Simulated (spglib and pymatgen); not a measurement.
A powder of EuCd3 is cubic.

Simulated powder pattern, Ag Kα, λ = 0.560885 Å (kinematic, ideal powder, no thermal factors, no anomalous dispersion; the 18 strongest lines at most, above 1 %, up to 2θ = 30°):

```tsv
2θ (°)	I/Imax (%)
7.61	1.1
12.44	100
17.63	19
21.63	42
25.03	13
28.04	18
```

Q: What lattice and cell parameters give these lines?

A: With 1/d² = (h² + k² + l²)/a², the values of sin²θ stand in the ratios 3 : 8 : 16 : 24 : 32 : 40. Centring F, a = b = c = 7.322 Å, α = β = γ = 90.00°. Lines: 7.61° (111), 12.44° (220), 17.63° (400), 21.63° (422), 25.03° (440), 28.04° (620). The structure behind the pattern has space group Fm-3m (No. 225); the lines alone need not fix it.

Structure: Materials Project mp-864634, relaxed with DFT. Worked out with spglib and pymatgen to 0.01 Å.
